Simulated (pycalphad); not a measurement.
CALPHAD calculation (pycalphad, COST 507 light-alloy database (1999)), 1 atm. The data set is of 1999 and partly superseded. Amounts are mole fractions of atoms.

Problem. Compare equilibrium and Scheil-Gulliver solidification of Zn-23.89Al (wt.%).

Solution. Both start at the liquidus, 498 °C. In full equilibrium the last liquid goes at 412 °C (range 86 K), and at 377 °C the alloy holds fcc. With no diffusion in the solid (Scheil-Gulliver, steps of 2 K) the liquid lasts to an invariant point at 381 °C (range 117 K), where the last 0.36 of it freezes; the solid then holds fcc 0.75, hcp (Zn) 0.25.

| last step ahead of the change, T (°C) | liquid left there | liquid composition there (wt.%) | solids forming below it |
|---|---|---|---|
| 498 | 1.00 | 23.9 Al | fcc |
| 381 | 0.36 | 5.2 Al | fcc + hcp (Zn) |
Solids once formed stay as they are in this model, so peritectic reactions do not proceed; the changes are located to one step.
